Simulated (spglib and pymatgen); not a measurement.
Na₂CdH₄(SeO₅)₂: monoclinic, a = 6.0967 Å, b = 13.5935 Å, c = 5.9241 Å, α = 90.00°, β = 106.54°, γ = 90.00°.

Task: Give the spacings of the planes (1 -2 2) and (123) and the angle between them.

Result: d(1 -2 2) = 2.186 Å, d(123) = 1.619 Å, angle between normals 33.1°; both lie in the zone [-10 -1 4].

Task: Give the spacings of the planes (-1 3 -1) and (1 -1 2) and the angle between them.

Result: d(-1 3 -1) = 2.816 Å, d(1 -1 2) = 2.276 Å, angle between normals 148.6°; both lie in the zone [5 1 -2].

Task: Compute d for (332) and (010) and their interplanar angle.

Result: d(332) = 1.362 Å, d(010) = 13.593 Å, angle between normals 72.5°; both lie in the zone [-2 0 3].

Coordinates from mp-697888 of the Materials Project (computed, not measured). By spglib and pymatgen, symprec 0.01 Å.
